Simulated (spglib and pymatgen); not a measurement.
Space group Pnma (No. 62); a = 7.4410 Å, b = 4.6556 Å, c = 11.9112 Å, α = 90.00°, β = 90.00°, γ = 90.00°

| atom | site | symmetry | x | y | z |
|---|---|---|---|---|---|
| Ba | 4c | .m. | 0.1347 | 0.2500 | 0.1399 |
| Li | 4c | .m. | 0.1157 | 0.2500 | 0.4371 |
| Ge | 4c | .m. | 0.0340 | 0.2500 | 0.6606 |
| Ge | 4c | .m. | 0.2016 | 0.2500 | 0.8464 |

Question: Which lines does a powder of this crystal give with Fe Kα radiation (λ = 1.93735 Å)?

Answer: Simulated powder pattern, Fe Kα, λ = 1.93735 Å (kinematic, ideal powder, no thermal factors, no anomalous dispersion; the 30 strongest lines at most, above 1 %, up to 2θ = 90°):

```json
[
 {"2θ (°)": "17.66", "d (Å)": "6.311", "I/Imax (%)": "9.1", "hkl": "(101)"},
 {"2θ (°)": "18.72", "d (Å)": "5.956", "I/Imax (%)": "41", "hkl": "(002)"},
 {"2θ (°)": "24.05", "d (Å)": "4.650", "I/Imax (%)": "12", "hkl": "(102)"},
 {"2θ (°)": "29.97", "d (Å)": "3.746", "I/Imax (%)": "72", "hkl": "(111)"},
 {"2θ (°)": "34.25", "d (Å)": "3.290", "I/Imax (%)": "100", "hkl": "(112)"},
 {"2θ (°)": "37.97", "d (Å)": "2.978", "I/Imax (%)": "59", "hkl": "(004)"},
 {"2θ (°)": "38.94", "d (Å)": "2.906", "I/Imax (%)": "96", "hkl": "(210)"},
 {"2θ (°)": "40.49", "d (Å)": "2.799", "I/Imax (%)": "78", "hkl": "(113)"},
 {"2θ (°)": "43.54", "d (Å)": "2.612", "I/Imax (%)": "7.8", "hkl": "(212)"},
 {"2θ (°)": "47.02", "d (Å)": "2.428", "I/Imax (%)": "23", "hkl": "(301)"},
 {"2θ (°)": "48.10", "d (Å)": "2.377", "I/Imax (%)": "15", "hkl": "(114)"},
 {"2θ (°)": "49.18", "d (Å)": "2.328", "I/Imax (%)": "47", "hkl": "(020)"},
 {"2θ (°)": "50.06", "d (Å)": "2.290", "I/Imax (%)": "26", "hkl": "(302)"},
 {"2θ (°)": "54.84", "d (Å)": "2.104", "I/Imax (%)": "38", "hkl": "(303)"},
 {"2θ (°)": "55.51", "d (Å)": "2.080", "I/Imax (%)": "48", "hkl": "(214)"},
 {"2θ (°)": "58.41", "d (Å)": "1.985", "I/Imax (%)": "15", "hkl": "(006)"},
 {"2θ (°)": "63.77", "d (Å)": "1.834", "I/Imax (%)": "27", "hkl": "(024)"},
 {"2θ (°)": "66.21", "d (Å)": "1.773", "I/Imax (%)": "6.5", "hkl": "(116)"},
 {"2θ (°)": "69.03", "d (Å)": "1.710", "I/Imax (%)": "23", "hkl": "(411)"},
 {"2θ (°)": "70.40", "d (Å)": "1.680", "I/Imax (%)": "14", "hkl": "(321)"},
 {"2θ (°)": "72.44", "d (Å)": "1.639", "I/Imax (%)": "13", "hkl": "(216)"},
 {"2θ (°)": "72.80", "d (Å)": "1.632", "I/Imax (%)": "18", "hkl": "(322)"},
 {"2θ (°)": "76.62", "d (Å)": "1.563", "I/Imax (%)": "15", "hkl": "(117)"},
 {"2θ (°)": "76.73", "d (Å)": "1.561", "I/Imax (%)": "29", "hkl": "(323)"},
 {"2θ (°)": "79.78", "d (Å)": "1.510", "I/Imax (%)": "12", "hkl": "(026)"},
 {"2θ (°)": "82.30", "d (Å)": "1.472", "I/Imax (%)": "9.0", "hkl": "(132)"},
 {"2θ (°)": "85.11", "d (Å)": "1.432", "I/Imax (%)": "11", "hkl": "(230)"},
 {"2θ (°)": "86.11", "d (Å)": "1.419", "I/Imax (%)": "10.0", "hkl": "(133)"},
 {"2θ (°)": "87.32", "d (Å)": "1.403", "I/Imax (%)": "10", "hkl": "(307)"},
 {"2θ (°)": "87.68", "d (Å)": "1.398", "I/Imax (%)": "17", "hkl": "(415)"}
]
```

The structure is the DFT-relaxed one (GGA, GGA+U or r2SCAN) of Materials Project entry mp-13140. Analysis: spglib and pymatgen, 0.01 Å.
